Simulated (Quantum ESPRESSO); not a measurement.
```
CELL_PARAMETERS angstrom
      0.00000     6.19831     6.19831
      6.19831     0.00000     6.19831
      6.19831     6.19831     0.00000
ATOMIC_POSITIONS crystal
  Cs 0.75000 0.75000 0.75000
  Cs 0.25000 0.25000 0.25000
  Na 0.50000 0.50000 0.50000
  Y  0.00000 0.00000 0.00000
  I  0.75579 0.24421 0.24421
  I  0.24421 0.75579 0.75579
  I  0.24421 0.75579 0.24421
  I  0.75579 0.24421 0.75579
  I  0.24421 0.24421 0.75579
  I  0.75579 0.75579 0.24421
```
Geometry: a computed entry of the Materials Project; it was not checked against measured cells. It is Cs2NaYI6 in Fm-3m; whether this form has been observed was not checked. Stability against distortions was not tested. The run has no spin polarisation.

A lattice sum over point charges, one formal value an element (Cs +1, Na +1, Y +3, I -1), with no Sternheimer factor, costs far less than a self-consistent run. Taken along the main axis of each site's self-consistent tensor, it gives:

```json
[
 {"site": "I (atoms 5, 6, 7, 8, 9, 10)", "V along that axis, point charges (a.u.)": "0.028"}
]
```

### Question
How do the values of a PBE PAW density (pw.x of a modified build of Quantum ESPRESSO, JTH datasets) with the all-electron reconstruction of Petrilli and co-workers compare?

### Answer
```
site  Vzz, PAW (a.u.)  PAW over point charges
----  ---------------  ----------------------
I               1.780                      63
```
  Cores are frozen. I had no test against all-electron runs. Spin–orbit coupling is left out, a limit on I.
